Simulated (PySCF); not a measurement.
dichlorodifluoromethane (CCl2F2), SMILES FC(Cl)(F)Cl. The structure is a stationary point at B3LYP-D3(BJ)/def2-SVP.

Calculation: B3LYP-D3(BJ)/def2-SVP in PySCF 2.14.0.

Harmonic wavenumbers (cm⁻¹): 259, 321, 430, 437, 451, 672, 895, 1137, 1216. Rotational constants (GHz): 4.070, 2.563, 2.166; symmetry number 2.

Task: Work out the zero-point energy and the ideal-gas rigid-rotor harmonic-oscillator thermochemistry at 298.15 K and 1 atm.

Result: ZPE = ½ Σ hcν = ½ × 5817 cm⁻¹ = 34.79 kJ/mol. H − E(el) = 49.71 kJ/mol. Entropy in J/(mol K): translation 168.55, rotation 107.44, vibration 25.26, total 301.24. G − E(el) = -40.11 kJ/mol. Cp = 72.46 J/(mol K).
